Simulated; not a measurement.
Related cells compared by their Bader charge of F.

Cell A: a slab of Al2O3 (corundum, R-3c) cut along (0001), 89 atoms, hexagonal cell of 9.62 Å (80.1 Å²), symmetry P1 within 0.02 Å, 8.4 Å thick under 18 Å of vacuum, in-plane vectors held at the crystal's; planes from bottom to top: Al4O12 | Al8 | O12 | Al4 × 2 | O12 | Al8 | H12O12 | F, its two faces unlike (dipole correction applied); added, foreign or displaced atoms, above the top plane and within the planes: four times Al bound to 3 O at 1.70 Å; two times H bound to 1 O at 0.98 Å; six times H bound to 1 O at 0.97 Å; H bound to 1 O at 1.03 Å; two times H bound to 1 O at 1.00 Å; H bound to 1 O at 0.96 Å and others; partly filled levels (a metallic host or states in the gap) with PBE; spin state with PBE: net moment 1.0 μB a cell, k-point mesh 3×3×1.
```yaml
crystal:
  lattice:
    - [9.61749, 0.00000, 0.00000]
    - [-4.80874, 8.32899, 0.00000]
    - [0.00000, 0.00000, 25.99808]
  atoms:
    - { symbol: Al, position: [0.16799, 0.33991, 0.55944] }
    - { symbol: Al, position: [0.16813, 0.33386, 0.33764] }
    - { symbol: Al, position: [0.00171, 0.00078, 0.37539] }
    - { symbol: Al, position: [0.16815, 0.33395, 0.45885] }
    - { symbol: Al, position: [0.00063, 0.00065, 0.47735] }
    - { symbol: Al, position: [0.33493, 0.16744, 0.38541] }
    - { symbol: Al, position: [0.33179, 0.16763, 0.54551] }
    - { symbol: O, position: [0.48583, 0.16949, 0.59257] }
    - { symbol: O, position: [0.32841, 0.32377, 0.59151] }
    - { symbol: O, position: [0.18332, 0.00411, 0.59027] }
    - { symbol: O, position: [0.17301, 0.15944, 0.34127] }
    - { symbol: O, position: [0.34252, 0.01328, 0.34109] }
    - { symbol: O, position: [0.48905, 0.32930, 0.34117] }
    - { symbol: O, position: [0.01251, 0.33481, 0.51033] }
    - { symbol: O, position: [0.15652, 0.99987, 0.42460] }
    - { symbol: O, position: [0.16781, 0.18064, 0.50894] }
    - { symbol: O, position: [0.00217, 0.15710, 0.42459] }
    - { symbol: O, position: [0.32271, 0.48806, 0.50950] }
    - { symbol: O, position: [0.34531, 0.34547, 0.42438] }
    - { symbol: Al, position: [0.17056, 0.83212, 0.55779] }
    - { symbol: Al, position: [0.16824, 0.83409, 0.33692] }
    - { symbol: Al, position: [0.00165, 0.50052, 0.37532] }
    - { symbol: Al, position: [0.16900, 0.83431, 0.45811] }
    - { symbol: Al, position: [0.00091, 0.50045, 0.47710] }
    - { symbol: Al, position: [0.33510, 0.66733, 0.38568] }
    - { symbol: Al, position: [0.34075, 0.66980, 0.54581] }
    - { symbol: O, position: [0.49498, 0.67596, 0.59256] }
    - { symbol: O, position: [0.33650, 0.82898, 0.59106] }
    - { symbol: O, position: [0.19039, 0.51627, 0.59327] }
    - { symbol: O, position: [0.17306, 0.65977, 0.34145] }
    - { symbol: O, position: [0.34247, 0.51335, 0.34135] }
    - { symbol: O, position: [0.48894, 0.82903, 0.34118] }
    - { symbol: O, position: [0.01320, 0.83179, 0.50980] }
    - { symbol: O, position: [0.15644, 0.49978, 0.42476] }
    - { symbol: O, position: [0.16875, 0.67967, 0.50979] }
    - { symbol: O, position: [0.00223, 0.65667, 0.42483] }
    - { symbol: O, position: [0.32117, 0.98722, 0.50893] }
    - { symbol: O, position: [0.34583, 0.84527, 0.42437] }
    - { symbol: Al, position: [0.66040, 0.32771, 0.55895] }
    - { symbol: Al, position: [0.66832, 0.33417, 0.33735] }
    - { symbol: Al, position: [0.50154, 0.00077, 0.37498] }
    - { symbol: Al, position: [0.66788, 0.33392, 0.45873] }
    - { symbol: Al, position: [0.50139, 0.00008, 0.47670] }
    - { symbol: Al, position: [0.83492, 0.16735, 0.38558] }
    - { symbol: Al, position: [0.83446, 0.16708, 0.54750] }
    - { symbol: O, position: [0.99632, 0.18600, 0.59236] }
    - { symbol: O, position: [0.81166, 0.30925, 0.59529] }
    - { symbol: O, position: [0.68092, 0.00595, 0.59202] }
    - { symbol: O, position: [0.67330, 0.15982, 0.34120] }
    - { symbol: O, position: [0.84274, 0.01318, 0.34140] }
    - { symbol: O, position: [0.98892, 0.32917, 0.34136] }
    - { symbol: O, position: [0.51275, 0.33313, 0.50924] }
    - { symbol: O, position: [0.65700, 0.99984, 0.42435] }
    - { symbol: O, position: [0.66719, 0.17840, 0.50967] }
    - { symbol: O, position: [0.50237, 0.15654, 0.42440] }
    - { symbol: O, position: [0.82225, 0.48812, 0.51024] }
    - { symbol: O, position: [0.84524, 0.34544, 0.42483] }
    - { symbol: Al, position: [0.66929, 0.83272, 0.55974] }
    - { symbol: Al, position: [0.66831, 0.83399, 0.33752] }
    - { symbol: Al, position: [0.50171, 0.50082, 0.37515] }
    - { symbol: Al, position: [0.66841, 0.83425, 0.45908] }
    - { symbol: Al, position: [0.50195, 0.50099, 0.47685] }
    - { symbol: Al, position: [0.83487, 0.66733, 0.38562] }
    - { symbol: Al, position: [0.83291, 0.66498, 0.54654] }
    - { symbol: O, position: [0.00008, 0.66785, 0.59438] }
    - { symbol: O, position: [0.82150, 0.80903, 0.59259] }
    - { symbol: O, position: [0.67626, 0.50270, 0.59130] }
    - { symbol: O, position: [0.67340, 0.65973, 0.34130] }
    - { symbol: O, position: [0.84284, 0.51332, 0.34144] }
    - { symbol: O, position: [0.98903, 0.82906, 0.34142] }
    - { symbol: O, position: [0.51571, 0.83499, 0.50915] }
    - { symbol: O, position: [0.65687, 0.49967, 0.42455] }
    - { symbol: O, position: [0.66947, 0.67929, 0.50941] }
    - { symbol: O, position: [0.50275, 0.65677, 0.42455] }
    - { symbol: O, position: [0.82242, 0.98868, 0.50965] }
    - { symbol: O, position: [0.84596, 0.84560, 0.42482] }
    - { symbol: H, position: [0.47902, 0.06460, 0.59598] }
    - { symbol: H, position: [0.31499, 0.28709, 0.62677] }
    - { symbol: H, position: [0.12195, 0.00888, 0.62221] }
    - { symbol: H, position: [0.49206, 0.57348, 0.59637] }
    - { symbol: H, position: [0.32780, 0.78703, 0.62547] }
    - { symbol: H, position: [0.10376, 0.53975, 0.59748] }
    - { symbol: H, position: [0.99594, 0.11904, 0.62193] }
    - { symbol: H, position: [0.90110, 0.41371, 0.60386] }
    - { symbol: H, position: [0.71410, 0.03009, 0.62752] }
    - { symbol: H, position: [0.98571, 0.70527, 0.62757] }
    - { symbol: H, position: [0.89219, 0.88048, 0.62082] }
    - { symbol: H, position: [0.69635, 0.51905, 0.62774] }
    - { symbol: F, position: [0.01118, 0.00176, 0.65968] }
```

Cell B: a slab of Al2O3 (corundum, R-3c) cut along (0001), 88 atoms, hexagonal cell of 9.62 Å (80.1 Å²), symmetry P1 within 0.02 Å, 8.1 Å thick under 17 Å of vacuum, in-plane vectors held at the crystal's; planes from bottom to top: Al4O12 | Al8 | O12 | Al8 | O12 | Al8 | H6O12 | H5 | F, its two faces unlike (dipole correction applied); added, foreign or displaced atoms, above the top plane and within the planes: four times Al bound to 3 O at 1.70 Å; two times H bound to 1 O at 0.98 Å; eight times H bound to 1 O at 0.97 Å; H bound to 1 O at 0.96 Å; F bound to 1 O at 1.48 Å; spin state with PBE: run without spin, k-point mesh 3×3×1.
```yaml
crystal:
  lattice:
    - [9.61749, 0.00000, 0.00000]
    - [-4.80874, 8.32899, 0.00000]
    - [0.00000, 0.00000, 24.75195]
  atoms:
    - { symbol: Al, position: [0.16499, 0.34150, 0.58791] }
    - { symbol: Al, position: [0.16557, 0.33440, 0.35456] }
    - { symbol: Al, position: [0.99873, 0.00121, 0.39425] }
    - { symbol: Al, position: [0.16528, 0.33475, 0.48210] }
    - { symbol: Al, position: [0.99787, 0.00113, 0.50084] }
    - { symbol: Al, position: [0.33221, 0.16802, 0.40503] }
    - { symbol: Al, position: [0.33346, 0.17291, 0.57116] }
    - { symbol: O, position: [0.47785, 0.16867, 0.62142] }
    - { symbol: O, position: [0.32349, 0.32078, 0.62082] }
    - { symbol: O, position: [0.14775, 0.99417, 0.62177] }
    - { symbol: O, position: [0.17029, 0.15992, 0.35870] }
    - { symbol: O, position: [0.33951, 0.01353, 0.35870] }
    - { symbol: O, position: [0.48612, 0.32949, 0.35837] }
    - { symbol: O, position: [0.01059, 0.33588, 0.53609] }
    - { symbol: O, position: [0.15339, 0.00022, 0.44647] }
    - { symbol: O, position: [0.16402, 0.17894, 0.53566] }
    - { symbol: O, position: [0.99955, 0.15746, 0.44634] }
    - { symbol: O, position: [0.32026, 0.48848, 0.53547] }
    - { symbol: O, position: [0.34230, 0.34592, 0.44597] }
    - { symbol: Al, position: [0.16450, 0.82702, 0.58529] }
    - { symbol: Al, position: [0.16539, 0.83455, 0.35356] }
    - { symbol: Al, position: [0.99883, 0.50108, 0.39410] }
    - { symbol: Al, position: [0.16626, 0.83477, 0.48094] }
    - { symbol: Al, position: [0.99837, 0.50072, 0.50076] }
    - { symbol: Al, position: [0.33235, 0.66787, 0.40508] }
    - { symbol: Al, position: [0.33990, 0.67124, 0.57400] }
    - { symbol: O, position: [0.49556, 0.67909, 0.62285] }
    - { symbol: O, position: [0.33076, 0.83161, 0.62143] }
    - { symbol: O, position: [0.19010, 0.51790, 0.62356] }
    - { symbol: O, position: [0.17039, 0.66048, 0.35873] }
    - { symbol: O, position: [0.33976, 0.51390, 0.35846] }
    - { symbol: O, position: [0.48593, 0.82980, 0.35855] }
    - { symbol: O, position: [0.01046, 0.83395, 0.53740] }
    - { symbol: O, position: [0.15385, 0.50059, 0.44623] }
    - { symbol: O, position: [0.16631, 0.67993, 0.53541] }
    - { symbol: O, position: [0.99941, 0.65754, 0.44645] }
    - { symbol: O, position: [0.31606, 0.98757, 0.53567] }
    - { symbol: O, position: [0.34348, 0.84620, 0.44634] }
    - { symbol: Al, position: [0.65572, 0.32469, 0.58741] }
    - { symbol: Al, position: [0.66572, 0.33491, 0.35444] }
    - { symbol: Al, position: [0.49903, 0.00143, 0.39422] }
    - { symbol: Al, position: [0.66590, 0.33456, 0.48176] }
    - { symbol: Al, position: [0.49912, 0.00110, 0.50104] }
    - { symbol: Al, position: [0.83218, 0.16788, 0.40517] }
    - { symbol: Al, position: [0.83242, 0.16905, 0.57501] }
    - { symbol: O, position: [0.99445, 0.18817, 0.62528] }
    - { symbol: O, position: [0.81097, 0.31170, 0.62466] }
    - { symbol: O, position: [0.68041, 0.00773, 0.62221] }
    - { symbol: O, position: [0.67045, 0.16047, 0.35865] }
    - { symbol: O, position: [0.83993, 0.01383, 0.35872] }
    - { symbol: O, position: [0.98639, 0.32959, 0.35861] }
    - { symbol: O, position: [0.51111, 0.33488, 0.53425] }
    - { symbol: O, position: [0.65456, 0.00046, 0.44607] }
    - { symbol: O, position: [0.66454, 0.17893, 0.53530] }
    - { symbol: O, position: [0.49905, 0.15662, 0.44619] }
    - { symbol: O, position: [0.81935, 0.48791, 0.53531] }
    - { symbol: O, position: [0.84307, 0.34620, 0.44604] }
    - { symbol: Al, position: [0.66940, 0.83476, 0.58827] }
    - { symbol: Al, position: [0.66528, 0.83491, 0.35455] }
    - { symbol: Al, position: [0.49897, 0.50132, 0.39381] }
    - { symbol: Al, position: [0.66556, 0.83486, 0.48231] }
    - { symbol: Al, position: [0.49875, 0.50194, 0.50025] }
    - { symbol: Al, position: [0.83203, 0.66789, 0.40502] }
    - { symbol: Al, position: [0.82562, 0.66048, 0.57267] }
    - { symbol: O, position: [0.99513, 0.66286, 0.62402] }
    - { symbol: O, position: [0.82079, 0.80643, 0.62460] }
    - { symbol: O, position: [0.67103, 0.50171, 0.62035] }
    - { symbol: O, position: [0.67068, 0.66078, 0.35848] }
    - { symbol: O, position: [0.84027, 0.51415, 0.35850] }
    - { symbol: O, position: [0.98641, 0.82976, 0.35867] }
    - { symbol: O, position: [0.51352, 0.83645, 0.53538] }
    - { symbol: O, position: [0.65412, 0.50016, 0.44561] }
    - { symbol: O, position: [0.66586, 0.67970, 0.53465] }
    - { symbol: O, position: [0.49971, 0.65735, 0.44597] }
    - { symbol: O, position: [0.82172, 0.98911, 0.53640] }
    - { symbol: O, position: [0.84355, 0.84631, 0.44650] }
    - { symbol: H, position: [0.47434, 0.06554, 0.62535] }
    - { symbol: H, position: [0.31424, 0.28452, 0.65776] }
    - { symbol: H, position: [0.49212, 0.57633, 0.62661] }
    - { symbol: H, position: [0.32218, 0.79036, 0.65766] }
    - { symbol: H, position: [0.10248, 0.53913, 0.62916] }
    - { symbol: H, position: [0.01414, 0.10000, 0.63084] }
    - { symbol: H, position: [0.89781, 0.42018, 0.63087] }
    - { symbol: H, position: [0.72217, 0.03546, 0.65853] }
    - { symbol: H, position: [0.97762, 0.69918, 0.65861] }
    - { symbol: H, position: [0.93083, 0.89513, 0.62700] }
    - { symbol: H, position: [0.69559, 0.52052, 0.65833] }
    - { symbol: F, position: [0.19649, 0.00784, 0.67909] }
```

Computed with an electronic-structure code (plane waves, PAW), the program's default PAW set, cutoff 420 eV. The structures are at rest with PBE, within the held lattices. Neutral cells; Fermi-Dirac smearing of at most 0.05 eV in the solids, energies taken to zero width. Larger cells are relaxed on a coarser mesh till forces fall under 0.03 eV/Å, which some starts already meet. Cells are local rest points, mostly with their start's symmetry. Spin states are those reached from the starting moments, not proven ground states. No correction for cell size. A dispersion term ran beside these levels; it doesn't touch the electrons. Electrons of density maxima off the nuclei are shared among the atoms. Mean over the atoms, with the range where they differ; positive means electrons lost.

What does PBE give for the Bader charge of F of each cell (e)?


```tsv
cell	PBE
A	-0.78
B	-0.24
```

With PBE the value of B exceeds that of A by 0.54 e.

The program is a code for electronic structure.
